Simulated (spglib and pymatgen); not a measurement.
## Tm$_{5}$(Ge$_{5}$Rh$_{2}$)$_{2}$ in P4/mbm

```cif
data_Ge20Rh8Tm10
_chemical_formula_sum 'Tm10 Ge20 Rh8'
_space_group_name_H-M_alt 'P4/mbm'
_space_group_IT_number 127
_space_group_name_Hall '-P 4 2ab'
_cell_length_a 12.90296
_cell_length_b 12.90296
_cell_length_c 4.23258
_cell_angle_alpha 90.000
_cell_angle_beta 90.000
_cell_angle_gamma 90.000
loop_
_atom_site_label
_atom_site_type_symbol
_atom_site_symmetry_multiplicity
_atom_site_Wyckoff_symbol
_atom_site_fract_x
_atom_site_fract_y
_atom_site_fract_z
_atom_site_occupancy
Tm1 Tm 4 h 0.38704 0.11296 0.50000 1
Tm2 Tm 4 h 0.17381 0.32619 0.50000 1
Tm3 Tm 2 a 0.00000 0.00000 0.00000 1
Ge1 Ge 8 j 0.00445 0.15675 0.50000 1
Ge2 Ge 8 i 0.20057 0.16280 0.00000 1
Ge3 Ge 4 g 0.06687 0.43313 0.00000 1
Rh1 Rh 8 i 0.02041 0.24552 0.00000 1
```

**Question.** Decompose the zone-centre vibrations into irreducible representations and say which are IR or Raman active.

**Answer.** Point group 4/mmm, 38 atoms in the primitive cell, 114 modes. Γ = 9A1g + 9A2g + 9B1g + 9B2g + 9Eg + 4A1u + 7A2u + 6B1u + 3B2u + 20Eu. Acoustic: A2u + Eu. IR active: 6A2u + 19Eu. Raman active: 9A1g + 9B1g + 9B2g + 9Eg. Silent: 9A2g + 4A1u + 6B1u + 3B2u. (Labels as in phonopy's character tables, standard setting.)

Coordinates from mp-21810 of the Materials Project (computed, not measured). Analysis: spglib and pymatgen, 0.01 Å.
